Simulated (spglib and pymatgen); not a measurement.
Simulated powder pattern, Fe Kα, λ = 1.93735 Å (kinematic, ideal powder, no thermal factors, no anomalous dispersion; the 14 strongest lines at most, above 1 %, up to 2θ = 90°):

| 2θ (°) | I/Imax (%) |
|---|---|
| 8.51 | 13 |
| 28.99 | 14 |
| 38.01 | 23 |
| 40.13 | 58 |
| 40.98 | 100 |
| 45.58 | 38 |
| 47.43 | 18 |
| 53.28 | 71 |
| 55.50 | 18 |
| 64.26 | 20 |
| 68.74 | 26 |
| 71.17 | 14 |
| 78.71 | 24 |
| 88.15 | 18 |

Q: Pick the candidate that matches the pattern.
A) Yb3Ga8, Immm (No. 71), a = 4.1956 Å, b = 4.3136 Å, c = 25.9461 Å, α = β = γ = 90.00°
B) YbGa5, I4/mmm (No. 139), a = b = 4.3208 Å, c = 26.1125 Å, α = β = γ = 90.00°
C) Yb2Ga, Pnma (No. 62), a = 6.9505 Å, b = 5.0741 Å, c = 9.4597 Å, α = β = γ = 90.00°
D) YbGa2, P6/mmm (No. 191), a = b = 4.4287 Å, c = 3.7430 Å, α = β = 90.00°, γ = 120.00°

A: B, YbGa5, I4/mmm (No. 139), a = b = 4.3208 Å, c = 26.1125 Å, α = β = γ = 90.00°

Other candidates: YbGa2, DFT-relaxed, Materials Project mp-13449; Yb2Ga, DFT-relaxed, Materials Project mp-1102309; Yb3Ga8, DFT-relaxed, Materials Project mp-1101830.

Structure: Materials Project mp-570425, relaxed with DFT. Worked out with spglib and pymatgen to 0.01 Å.
